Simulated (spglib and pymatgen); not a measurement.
This cell was written in a non-standard basis with a shifted origin.

```
In3GaTe4
1.0
    4.30697    -4.30697     3.51004
   -4.30697    -4.30697    10.53014
   -8.61394     0.00000     0.00000
Ga In Te
1 3 4
Direct
  0.46343   0.87300   0.25999
  0.96343   0.37300   0.75999
  0.46343   0.87300   0.75999
  0.96343   0.37300   0.25999
  0.16893   0.81590   0.31709
  0.22373   0.46430   0.66869
  0.75793   0.93010   0.55449
  0.70313   0.28170   0.49969
```

Task: Find the space group, the conventional cell and the occupied Wyckoff positions.

Result: Tetragonal, point group -42m, Pearson symbol tI16; the primitive cell holds 8 atoms. Sites, in one of the equivalent choices of origin:

Space group I-42m (No. 121); a = b = 8.614 Å, c = 7.020 Å, α = β = γ = 90.00°

```tsv
atom	site	symmetry	x	y	z
In	4c	222.	0.0000	0.5000	0.0000
In	2b	-42m	0.0000	0.0000	0.5000
Ga	2a	-42m	0.0000	0.0000	0.0000
Te	8i	..m	0.1758	0.1758	0.2329
```

Coordinates from mp-1223857 of the Materials Project (computed, not measured). Worked out with spglib and pymatgen to 0.01 Å.
